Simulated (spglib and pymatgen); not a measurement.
## ErBi$_{2}$IO$_{4}$ in P4/mmm

Space group P4/mmm (No. 123); a = b = 3.934 Å, c = 9.709 Å, α = β = γ = 90.00°

```
atom  site  symmetry       x       y       z
----  ----  --------  ------  ------  ------
Er      1a     4/mmm  0.0000  0.0000  0.0000
Bi      2h       4mm  0.5000  0.5000  0.2553
I       1b     4/mmm  0.0000  0.0000  0.5000
O       4i      2mm.  0.0000  0.5000  0.1402
```

In the conventional cell, repeated periodically, the O atom at (0.0000, 0.5000, 0.1402) of the first cell is removed; no atom relaxes.

Problem. Give the symmetry of the changed crystal and its independent sites.

Solution. Orthorhombic, point group mm2 (order 4, from 16), Pearson symbol oP7. Sites in one of the equivalent settings:

Space group Pmm2 (No. 25); a = b = 3.9336 Å, c = 9.7091 Å, α = β = γ = 90.00°

```csv
atom,site,symmetry,x,y,z
Er,1a,mm2,0.0000,0.0000,0.0000
Bi,1d,mm2,0.5000,0.5000,0.7447
Bi,1d,mm2,0.5000,0.5000,0.2553
I,1a,mm2,0.0000,0.0000,0.5000
O,1b,mm2,0.0000,0.5000,0.8598
O,1c,mm2,0.5000,0.0000,0.1402
O,1c,mm2,0.5000,0.0000,0.8598
```

The structure is the DFT-relaxed one (GGA, GGA+U or r2SCAN) of Materials Project entry mp-551250. Analysis: spglib and pymatgen, 0.01 Å.
